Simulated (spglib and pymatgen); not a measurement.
Film: Lu(MnGe)2, I4/mmm (No. 139), a = b = 4.0160 Å, c = 10.8509 Å, α = β = γ = 90.00°.

Substrate: GaN, P6₃mc (No. 186), a = b = 3.1889 Å, c = 5.1924 Å, α = β = 90.00°, γ = 120.00°; face (001).

Q: How well do low-index faces of Lu(MnGe)2 match GaN (001)? Give a small common cell within about 3 % in length and 1 % in angle.

A: Several could match; the one computed here: lattice matching after Zur and McGill, cells up to 250 Å², about 3 % in length and 1 % in angle, strain as put on the film; geometry alone, chemistry at the interface ignored.

```json
[
 {"film face": "(001)", "film meshes": "5", "substrate meshes": "9", "area (Å²)": "79.3", "side 1 (Å)": "5.52", "side 2 (Å)": "14.61", "angle (°)": "79.1", "strain 1 (%)": "-2.7", "strain 2 (%)": "+0.9"},
 {"film face": "(100)", "film meshes": "4", "substrate meshes": "20", "area (Å²)": "176.1", "side 1 (Å)": "11.05", "side 2 (Å)": "15.94", "angle (°)": "90.0", "strain 1 (%)": "+1.8", "strain 2 (%)": "-0.7"},
 {"film face": "(110)", "film meshes": "4", "substrate meshes": "14", "area (Å²)": "123.3", "side 1 (Å)": "5.52", "side 2 (Å)": "22.32", "angle (°)": "90.0", "strain 1 (%)": "-2.7", "strain 2 (%)": "+2.9"},
 {"film face": "(101)", "film meshes": "5", "substrate meshes": "13", "area (Å²)": "114.5", "side 1 (Å)": "11.50", "side 2 (Å)": "11.50", "angle (°)": "60.0", "strain 1 (%)": "-0.6", "strain 2 (%)": "-0.8"}
]
```

GaN: The structure is the DFT-relaxed one (GGA, GGA+U or r2SCAN) of Materials Project entry mp-804.

The structure is the DFT-relaxed one (GGA, GGA+U or r2SCAN) of Materials Project entry mp-13405. By spglib and pymatgen, symprec 0.01 Å.
